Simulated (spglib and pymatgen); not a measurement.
Space group P-62m (No. 189); a = 7.451 Å, b = 7.451 Å, c = 4.513 Å, α = 90.00°, β = 90.00°, γ = 120.00°

```json
[
 {"atom": "Pr", "site": "3g", "symmetry": "m2m", "x": "0.4201", "y": "0.4201", "z": "0.5000"},
 {"atom": "Cd", "site": "3f", "symmetry": "m2m", "x": "0.0000", "y": "0.2467", "z": "0.0000"},
 {"atom": "Ga", "site": "2c", "symmetry": "-6..", "x": "0.3333", "y": "0.6667", "z": "0.0000"},
 {"atom": "Ga", "site": "1b", "symmetry": "-62m", "x": "0.0000", "y": "0.0000", "z": "0.5000"}
]
```

Q: Which lines does a powder of this crystal give with Cu Kα radiation (λ = 1.54184 Å)?

A: Simulated powder pattern, Cu Kα, λ = 1.54184 Å (kinematic, ideal powder, no thermal factors, no anomalous dispersion; the 30 strongest lines at most, above 1 %, up to 2θ = 90°):

```json
[
 {"2θ (°)": "24.06", "I/Imax (%)": "4.8", "hkl": "(1 0 -1 1)"},
 {"2θ (°)": "27.65", "I/Imax (%)": "8.5", "hkl": "(2 0 -2 0)"},
 {"2θ (°)": "31.13", "I/Imax (%)": "100", "hkl": "(1 1 -2 1)"},
 {"2θ (°)": "34.16", "I/Imax (%)": "97", "hkl": "(2 0 -2 1)"},
 {"2θ (°)": "36.85", "I/Imax (%)": "54", "hkl": "(2 1 -3 0)"},
 {"2θ (°)": "39.95", "I/Imax (%)": "33", "hkl": "(0002)"},
 {"2θ (°)": "42.01", "I/Imax (%)": "17", "hkl": "(3 0 -3 0)"},
 {"2θ (°)": "42.11", "I/Imax (%)": "16", "hkl": "(2 1 -3 1)"},
 {"2θ (°)": "49.28", "I/Imax (%)": "3.5", "hkl": "(2 0 -2 2)"},
 {"2θ (°)": "51.03", "I/Imax (%)": "11", "hkl": "(3 1 -4 0)"},
 {"2θ (°)": "55.21", "I/Imax (%)": "22", "hkl": "(3 1 -4 1)"},
 {"2θ (°)": "55.48", "I/Imax (%)": "32", "hkl": "(2 1 -3 2)"},
 {"2θ (°)": "57.10", "I/Imax (%)": "4.6", "hkl": "(4 0 -4 0)"},
 {"2θ (°)": "59.36", "I/Imax (%)": "12", "hkl": "(3 0 -3 2)"},
 {"2θ (°)": "66.39", "I/Imax (%)": "4.2", "hkl": "(4 1 -5 0)"},
 {"2θ (°)": "66.47", "I/Imax (%)": "24", "hkl": "(3 2 -5 1)"},
 {"2θ (°)": "66.70", "I/Imax (%)": "10.0", "hkl": "(3 1 -4 2)"},
 {"2θ (°)": "67.10", "I/Imax (%)": "11", "hkl": "(1 1 -2 3)"},
 {"2θ (°)": "68.86", "I/Imax (%)": "12", "hkl": "(2 0 -2 3)"},
 {"2θ (°)": "69.99", "I/Imax (%)": "7.2", "hkl": "(4 1 -5 1)"},
 {"2θ (°)": "71.95", "I/Imax (%)": "4.5", "hkl": "(4 0 -4 2)"},
 {"2θ (°)": "73.36", "I/Imax (%)": "4.2", "hkl": "(5 0 -5 0)"},
 {"2θ (°)": "76.75", "I/Imax (%)": "4.3", "hkl": "(3 3 -6 0)"},
 {"2θ (°)": "76.82", "I/Imax (%)": "4.2", "hkl": "(5 0 -5 1)"},
 {"2θ (°)": "80.38", "I/Imax (%)": "4.7", "hkl": "(4 1 -5 2)"},
 {"2θ (°)": "81.82", "I/Imax (%)": "3.9", "hkl": "(4 2 -6 1)"},
 {"2θ (°)": "84.05", "I/Imax (%)": "6.9", "hkl": "(3 1 -4 3)"},
 {"2θ (°)": "86.19", "I/Imax (%)": "3.5", "hkl": "(0004)"},
 {"2θ (°)": "86.75", "I/Imax (%)": "6.6", "hkl": "(5 1 -6 1)"},
 {"2θ (°)": "86.97", "I/Imax (%)": "5.6", "hkl": "(5 0 -5 2)"}
]
```

The structure is the DFT-relaxed one (GGA, GGA+U or r2SCAN) of Materials Project entry mp-1079448. (spglib and pymatgen; tolerance 0.01 Å.)
